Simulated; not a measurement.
Computed paths: N vacancy in Si2N2O (Cmc2_1), charge state +1

Consider N vacancy in Si2N2O (Cmc2_1), charge state +1. The numbers are results of PBE, PAW (plane waves to 420 eV), not measurements.

Settings: 80 host sites, the relaxed PBE lattice, the Γ point alone, smearing 0.01 eV, spin-restricted, no image-charge correction. No zero-point or tunnelling terms. The charge state is imposed; whether it is stable for some Fermi level was not computed. Forms of the defect that were not tried may lie lower.

Barriers: single points on a 2×2×2 k-point mesh shifted by half a step at the bands' geometries (they differ from the bands' own by up to 0.15 eV, and are uncertain by about as much).

```tsv
Route	Start site over the lowest site run (eV)	Hop (Å)	Forward barrier (eV)	Backward barrier (eV)	Neighbours at the start	Neighbours at the saddle	Saddle order	Forward, on the band's own sampling (eV)
one N atom jumps into the vacancy from a nearby N site	0.00	2.77	4.05	4.05	Si at 1.72, Si at 1.75, Si at 1.76 Å	Si at 1.66, Si at 1.77 Å	first order	3.90
```

Paths come from nudged elastic bands with a climbing image.   A further band (one N atom jumps into the vacancy from a nearby N site, 2.74 Å) gave 3.58 eV forward on its own sampling, 3.58 eV above the lowest site run, but a shoulder points to a second hump between its images, so it is not taken as a result. A further band (one N atom jumps into the vacancy from a nearby N site, 2.83 Å) gave 4.21 eV forward on its own sampling, 4.21 eV above the lowest site run, but a shoulder points to a second hump between its images, so it is not taken as a result.

The whole set of runs took roughly 3 core-hours.
